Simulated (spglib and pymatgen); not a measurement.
## NdGeRh: a form to analyse

```
CELL_PARAMETERS angstrom
      7.31725     0.00000     0.00000
      0.00000     4.48835     0.00000
      0.00000     0.00000     7.25236
ATOMIC_POSITIONS crystal
  Nd 0.51782 0.75000 0.68343
  Nd 0.48218 0.25000 0.31657
  Nd 0.98218 0.25000 0.18343
  Nd 0.01782 0.75000 0.81657
  Ge 0.69793 0.75000 0.10660
  Ge 0.30207 0.25000 0.89340
  Ge 0.80207 0.25000 0.60660
  Ge 0.19793 0.75000 0.39340
  Rh 0.14475 0.25000 0.57142
  Rh 0.85525 0.75000 0.42858
  Rh 0.35525 0.75000 0.07142
  Rh 0.64475 0.25000 0.92858
```

### Question
Compute the reciprocal basis b1, b2, b3 (a_i·b_j = 2π δ_ij).

### Answer
rows in 1/Å:
```
0.8587  0.0000  0.0000
0.0000  1.3999  0.0000
0.0000  0.0000  0.8664
```

Zone volume 1.041 Å⁻³.

### Question
How many irreducible k-points remain of a Γ-centred 4×6×4 mesh, with time reversal?

### Answer
36 of 96.

Structure: Materials Project mp-21044, relaxed with DFT. (spglib and pymatgen; tolerance 0.01 Å.)
